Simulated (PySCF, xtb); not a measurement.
NaH, SMILES [NaH].

Harmonic wavenumbers (cm⁻¹) from xtb 6.7.1 with GFN2-xTB at its own minimum, in rising order: 1358.

Q: What does PBE-D3(BJ)/def2-TZVPD run with PySCF give at its own minimum? (The exact figures need the calculation; the answer reports its results.)

A: 1142. Paired by order, the mean absolute difference is 217 cm⁻¹ and the zero-point energies are 1.9 and 1.6 kcal/mol.
